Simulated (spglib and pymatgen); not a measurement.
```yaml
crystal:
  lattice:
    - [2.55217, -4.41643, 0.00000]
    - [2.55217, 4.41643, 0.00000]
    - [-1.69987, 0.00000, 4.76474]
  atoms:
    - { symbol: Li, position: [0.50000, 0.50000, 0.50000] }
    - { symbol: Li, position: [0.83647, 0.16353, 0.50000] }
    - { symbol: Li, position: [0.16353, 0.83647, 0.50000] }
    - { symbol: Li, position: [0.00000, 0.00000, 0.00000] }
    - { symbol: Pd, position: [0.66670, 0.33330, 0.00000] }
    - { symbol: Pd, position: [0.33330, 0.66670, 0.00000] }
    - { symbol: O, position: [0.26766, 0.26766, 0.76236] }
    - { symbol: O, position: [0.73234, 0.73234, 0.23764] }
    - { symbol: O, position: [0.42499, 0.07799, 0.23521] }
    - { symbol: O, position: [0.57501, 0.92201, 0.76479] }
    - { symbol: O, position: [0.92201, 0.57501, 0.76479] }
    - { symbol: O, position: [0.07799, 0.42499, 0.23521] }
```

Q: Convert this structure to an XYZ file.

A: 
```xyz
12
Lattice="2.5522 -4.4164 0.0000 2.5522 4.4164 0.0000 -1.6999 0.0000 4.7647" Properties=species:S:1:pos:R:3 pbc="T T T"
Li     1.7022     0.0000     2.3824
Li     1.7022    -2.9720     2.3824
Li     1.7022     2.9720     2.3824
Li     0.0000     0.0000     0.0000
Pd     2.5522    -1.4724     0.0000
Pd     2.5522     1.4724     0.0000
O      0.0703     0.0000     3.6324
O      3.3341     0.0000     1.1323
O      0.8839    -1.5325     1.1207
O      2.5206     1.5325     3.6440
O      2.5206    -1.5325     3.6440
O      0.8839     1.5325     1.1207
```

Structure: Materials Project mp-760483, relaxed with DFT. Worked out with spglib and pymatgen to 0.01 Å.
